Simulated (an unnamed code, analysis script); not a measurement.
# Energy of spin spirals in FeSb, part 2 of 2

Spirals are solved in the crystal's own cell at each q. What do they say of the order in FeSb?

unnamed code; PBE, PAW set soft_2.

So far. Step 5 (Mesh refined): The run ends ferromagnetic, with a net moment of 2.94 μB a cell. Step 6 (q = (0, 0, 0)): The largest moment is 1.57 μB, against 1.60 μB in the collinear run.

The database entry behind the starting cell differs from later determinations by our own check (0.1 to 0.3 % short, probably kX units), so it need not match the best structure at ambient conditions.

**7. q = (0, 0, 0.25)**

Level of this step: unnamed-code DFT, spin spiral by the generalised Bloch theorem, no spin-orbit coupling; PBE, PAW default (unnamed code).

Only q changes. The cell stays that of the crystal, since the generalised Bloch theorem carries the rotation from cell to cell.

File input.yaml:

```yaml
crystal:
  lattice:
    - [4.06, 0.0, 0.0]
    - [-2.03, 3.5160631394, 0.0]
    - [0.0, 0.0, 5.13]
  atoms:
    - { symbol: Fe, position: [0.0, 0.0, 0.0], spin: 1.6, spin_axis: [1.0, 0.0, 0.0] }
    - { symbol: Fe, position: [0.0, 0.0, 0.5], spin: 1.6, spin_axis: [1.0, 0.0, 0.0] }
    - { symbol: Sb, position: [0.3333333333, 0.6666666667, 0.25] }
    - { symbol: Sb, position: [0.6666666667, 0.3333333333, 0.75] }
kpoints:
  mp_grid: { grid: [12, 12, 8] }
hamiltonian:
  xc: pbe
scf:
  occupations: { method: fermi_dirac, width: 0.05 }
  max_iter: 120
  convergence: { dr2_threshold: 1.0e-08 }
basis:
  ecutwfc: 420.0
magnetization:
  noncollinear: true
  spin_spiral: { q: [0.0, 0.0, 0.25] }
  spin_locking: { lock_directions: true }
checkpoint:
  read: start
```

The run is started by

```sh
$ dft run input.yaml --threads 2 --pin off --max-ram 4096MiB --backend cpu --events-out ev --progress --plain --runs-dir out
```

Numbers of over 12 decimals in the logs are rounded to 6 here.

The log of the run:

```text
[...]
Crystal: 4 atoms, lattice volume = 73.232 Å³
Basis set: ecut = 420 eV, 1421 PW (Γ)
Bands: 76, of which v1, the nominal top of the filled ones, is band 62 counted from 1 (61 counted from 0)
Symmetry: 1 space group operations
k-points: 580 of 1152
[...]
SCF iter  11: F=-21929.751273 eV  HF=-21929.751273 eV  |F-HF|=2.03e-9  |Δ(HF+E_count)|=  1.96e-10  Δρ=5.03e-6  dr2=2.96e-9  dr2_m=4.31e-9  ethr=1.61e-11  |M|=2.90e0 ∫|m|=3.50e0 μB  |m|>n=0.0e0 m-floor=0.0e0 τ_xc=1.4e-2 mc-row=0.0e0  ⟨swp⟩=2.0  Hψ=124230  notcnv=0
SCF 1 converged in 11 iterations: F = -21929.751273 eV  dr2 = 2.96e-9
[...]
SCF converged after 11 iterations
[...]
Magnetization: |M| = 2.9017 μB,  M = (+2.9017, +0.0000, +0.0000) μB
Absolute magnetization: 3.5053 μB (∫|m|, with the PAW one-centre terms)
  site 0: m = (+1.5668, +0.0000, +0.0000) μB, |m| = 1.5668 μB  (R = 1.06 Å)
  site 1: m = (+1.5668, +0.0000, +0.0000) μB, |m| = 1.5668 μB  (R = 1.06 Å)
  site 2: m = (-0.0569, -0.0000, +0.0000) μB, |m| = 0.0569 μB  (R = 1.10 Å)
  site 3: m = (-0.0569, -0.0000, +0.0000) μB, |m| = 0.0569 μB  (R = 1.10 Å)
--- Magnetisation constraints (ε_frz = 1.0e-4 eV) ---
[...]
0     per_site_axis  ê (+1.000, +0.000, +0.000) ≥0.00  (+1.567, +0.000, +0.000)  1.94e-6      (+0.0e0, +3.9e-6, +0.0e0)  1.000  0    yes
  1     per_site_axis  ê (+1.000, +0.000, +0.000) ≥0.00  (+1.567, +0.000, +0.000)  3.80e-5      (+0.0e0, +7.6e-5, +0.0e0)  1.000  0    yes
Free energy (F): -21929.751273 eV
[...]
Internal energy: -21929.712523 eV  (E = F + TS)
E sigma→0 (E₀):  -21929.731898 eV
Entropy (-TS):   -0.038751 eV (-9.688 meV/atom)
Fermi energy:    14.286367 eV
[...]
```

Elapsed: 5.9 min, on 2 threads of Intel Xeon 6975P-C (Granite Rapids), shared host; peak memory 3.9 GiB; 11 min of CPU time.

The energy of the cell lies 33.1 meV above that at q = 0, and the largest moment is 1.57 μB against 1.57 μB.

**8. q = (0, 0, 0.5)**

Changes to input.yaml since step 7:

```diff
@@ -22,3 +22,3 @@
   noncollinear: true
-  spin_spiral: { q: [0.0, 0.0, 0.25] }
+  spin_spiral: { q: [0.0, 0.0, 0.5] }
   spin_locking: { lock_directions: true }
```

The log of the run:

```text
[...]
Crystal: 4 atoms, lattice volume = 73.232 Å³
Basis set: ecut = 420 eV, 1421 PW (Γ)
Bands: 76, of which v1, the nominal top of the filled ones, is band 62 counted from 1 (61 counted from 0)
Symmetry: 1 space group operations
k-points: 580 of 1152
[...]
1     per_site_axis  ê (+1.000, +0.000, +0.000) ≥0.00  (+1.527, -0.000, +0.000)  2.10e-6      (+0.0e0, -4.2e-6, +0.0e0)  1.000  0    yes
Free energy (F): -21929.645301 eV
[...]
Internal energy: -21929.602511 eV  (E = F + TS)
E sigma→0 (E₀):  -21929.623906 eV
Entropy (-TS):   -0.042790 eV (-10.698 meV/atom)
Fermi energy:    14.317301 eV
[...]
[key lines of the parts left out:]
SCF converged after 13 iterations
Magnetization: |M| = 2.8376 μB,  M = (+2.8376, -0.0000, +0.0000) μB
```

Wall time 6.9 min (2 threads); peak memory 3.9 GiB.

The energy of the cell lies 139 meV above that at q = 0, and the largest moment is 1.53 μB against 1.57 μB.

**9. q = (0.333, 0, 0)**

Changes to input.yaml since step 8:

```diff
@@ -22,3 +22,3 @@
   noncollinear: true
-  spin_spiral: { q: [0.0, 0.0, 0.5] }
+  spin_spiral: { q: [0.33333333, 0.0, 0.0] }
   spin_locking: { lock_directions: true }
```

The log of the run:

```text
[...]
Crystal: 4 atoms, lattice volume = 73.232 Å³
Basis set: ecut = 420 eV, 1421 PW (Γ)
Bands: 76, of which v1, the nominal top of the filled ones, is band 62 counted from 1 (61 counted from 0)
Symmetry: 1 space group operations
k-points: 580 of 1152
[...]
1     per_site_axis  ê (+1.000, +0.000, +0.000) ≥0.00  (+1.747, -0.000, +0.000)  4.61e-5      (+0.0e0, -9.2e-5, +0.0e0)  1.000  0    yes
Free energy (F): -21929.865521 eV
[...]
Internal energy: -21929.834623 eV  (E = F + TS)
E sigma→0 (E₀):  -21929.850072 eV
Entropy (-TS):   -0.030898 eV (-7.724 meV/atom)
Fermi energy:    14.293284 eV
[...]
[key lines of the parts left out:]
SCF converged after 12 iterations
Magnetization: |M| = 3.2374 μB,  M = (+3.2374, -0.0000, +0.0000) μB
```

It took 6.7 min on 2 threads; peak memory 4 GiB.

The energy of the cell lies 81.1 meV below that at q = 0, and the largest moment is 1.75 μB against 1.57 μB.

**10. q = (0.5, 0, 0)**

Changes to input.yaml since step 9:

```diff
@@ -22,3 +22,3 @@
   noncollinear: true
-  spin_spiral: { q: [0.33333333, 0.0, 0.0] }
+  spin_spiral: { q: [0.5, 0.0, 0.0] }
   spin_locking: { lock_directions: true }
```

The log of the run:

```text
[...]
Crystal: 4 atoms, lattice volume = 73.232 Å³
Basis set: ecut = 420 eV, 1421 PW (Γ)
Bands: 76, of which v1, the nominal top of the filled ones, is band 62 counted from 1 (61 counted from 0)
Symmetry: 1 space group operations
k-points: 580 of 1152
[...]
1     per_site_axis  ê (+1.000, +0.000, +0.000) ≥0.00  (+1.829, -0.000, +0.000)  7.50e-7      (+0.0e0, -1.5e-6, +0.0e0)  1.000  0    yes
Free energy (F): -21929.887495 eV
[...]
Internal energy: -21929.855130 eV  (E = F + TS)
E sigma→0 (E₀):  -21929.871312 eV
Entropy (-TS):   -0.032365 eV (-8.091 meV/atom)
Fermi energy:    14.323457 eV
[...]
[key lines of the parts left out:]
SCF converged after 14 iterations
Magnetization: |M| = 3.3976 μB,  M = (+3.3976, -0.0000, +0.0000) μB
```

Run time: 6.7 min. Hardware: 2 threads; peak memory 4.1 GiB; 13 min of CPU time.

The energy of the cell lies 103 meV below that at q = 0, and the largest moment is 1.83 μB against 1.57 μB.

2 more runs differ from these in the same keys alone and are tabled below.

**11. Side runs that gave no result**

| changed | outcome |
| --- | --- |
| none (memory cap of the command) | refused or stopped by the program |

**12. The spirals together**

| q (reciprocal lattice) | path length (1/Å) | E(q) − E(0) (meV a magnetic atom) | \|m\| Fe no. 1 (μB) | \|m\| Fe no. 2 (μB) |
| --- | --- | --- | --- | --- |
| (0, 0, 0) | 0.000 | 0.00 | 1.57 | 1.57 |
| (0.333, 0, 0) | 0.596 | -40.56 | 1.75 | 1.75 |
| (0.5, 0, 0) | 0.893 | -51.55 | 1.83 | 1.83 |
| (0.333, 0.333, 0) | 1.409 | -65.83 | 1.90 | 1.90 |
| (0.167, 0.167, 0) | 1.925 | -34.86 | 1.71 | 1.71 |
| (0, 0, 0) | 2.441 | 0.00 | 1.57 | 1.57 |
| (0, 0, 0.25) | 2.747 | 16.56 | 1.57 | 1.57 |
| (0, 0, 0.5) | 3.053 | 69.55 | 1.53 | 1.53 |

**13. Summary of results**

- lowest point of the path: q = (0.333, 0.333, 0), -65.8 meV a magnetic atom from q = 0
- highest point: 69.5 meV a magnetic atom

In words: The state at q = (0.333, 0.333, 0) lies 65.8 meV a magnetic atom below the ferromagnetic start, so that start is not the lowest state. The moments change by at most 22 % from their size at q = 0, so they are itinerant and a model of rigid spins is rough. No spin model is given, since this treatment keeps to cells with one magnetic atom. States with other phases between the sublattices can lie lower than any point of this path. The 7 spiral runs took 45 min of wall time, added up. Energies are free energies at a smearing of 0.05 eV, and with partly filled levels differences shift, at times strongly, as the smearing goes to zero.

[Logs and program files are shortened in this print: banners, set-up blocks, solver, clock and traceback lines can be left out without a mark of their own.]

[Logs are printed without paths, hosts, clocks, repeated set-up lines and the standing remarks that a program may print on its own settings, such as how far it seeks lower states.]

[Hosts, paths, dates, database ids (printed as entryN), source tags and the programs' standing remarks are cut or masked in the printed files.]
